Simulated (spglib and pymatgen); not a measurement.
ZnCu3H6(ClO3)2: a form to analyse

```cif
data_H18Cl6Cu9O18Zn3
_chemical_formula_sum 'Zn3 Cu9 H18 Cl6 O18'
_space_group_name_H-M_alt 'R-3m :H'
_space_group_IT_number 166
_space_group_name_Hall '-R 3 2"'
_cell_length_a 6.98342
_cell_length_b 6.98342
_cell_length_c 13.96255
_cell_angle_alpha 90.000
_cell_angle_beta 90.000
_cell_angle_gamma 120.000
loop_
_atom_site_label
_atom_site_type_symbol
_atom_site_symmetry_multiplicity
_atom_site_Wyckoff_symbol
_atom_site_fract_x
_atom_site_fract_y
_atom_site_fract_z
_atom_site_occupancy
Zn1 Zn 3 b 0.00000 0.00000 0.50000 1
Cu1 Cu 9 e 0.00000 0.50000 0.00000 1
H1 H 18 h 0.13333 0.26665 0.08904 1
Cl1 Cl 6 c 0.00000 0.00000 0.18039 1
O1 O 18 h 0.20809 0.41618 0.05928 1
```

Question: List the strongest reflections for neutron radiation (λ = 1.5401 Å).

Answer: Simulated powder pattern, neutron, λ = 1.5401 Å (kinematic, ideal powder, no thermal factors, coherent scattering alone; the 30 strongest lines at most, above 1 %, up to 2θ = 90°):

| 2θ (°) | d (Å) | I/Imax (%) | hkl |
|---|---|---|---|
| 15.95 | 5.550 | 55 | (1 0 -1 1) |
| 19.05 | 4.654 | 8.2 | (0003) |
| 19.40 | 4.571 | 15 | (0 1 -1 2) |
| 25.48 | 3.492 | 14 | (1 1 -2 0) |
| 29.51 | 3.023 | 7.2 | (1 0 -1 4) |
| 30.21 | 2.955 | 13 | (0 2 -2 1) |
| 32.01 | 2.793 | 78 | (1 1 -2 3) |
| 35.36 | 2.535 | 19 | (0 1 -1 5) |
| 38.65 | 2.327 | 16 | (0006) |
| 39.38 | 2.286 | 17 | (0 2 -2 4) |
| 39.92 | 2.256 | 27 | (2 1 -3 1) |
| 49.20 | 1.850 | 100 | (0 3 -3 3) |
| 52.34 | 1.746 | 31 | (2 2 -4 0) |
| 55.08 | 1.665 | 7.0 | (1 3 -4 1) |
| 55.09 | 1.665 | 25 | (0 2 -2 7) |
| 56.35 | 1.631 | 13 | (3 1 -4 2) |
| 60.71 | 1.524 | 13 | (3 0 -3 6)+(0 3 -3 6) |
| 61.63 | 1.503 | 15 | (4 0 -4 1) |
| 61.64 | 1.503 | 39 | (2 1 -3 7) |
| 65.80 | 1.418 | 8.4 | (1 1 -2 9) |
| 66.93 | 1.397 | 47 | (2 2 -4 6) |
| 67.44 | 1.387 | 18 | (1 2 -3 8) |
| 67.80 | 1.381 | 35 | (3 2 -5 1) |
| 74.67 | 1.270 | 47 | (4 1 -5 3)+(1 4 -5 3) |
| 74.81 | 1.268 | 23 | (0 2 -2 10) |
| 76.59 | 1.243 | 36 | (2 3 -5 5) |
| 77.56 | 1.229 | 7.9 | (3 0 -3 9)+(0 3 -3 9) |
| 79.44 | 1.205 | 15 | (0 5 -5 1) |
| 82.29 | 1.170 | 35 | (2 0 -2 11) |
| 82.85 | 1.164 | 7.9 | (3 3 -6 0) |

Coordinates from mp-1189352 of the Materials Project (computed, not measured). Worked out with spglib and pymatgen to 0.01 Å.
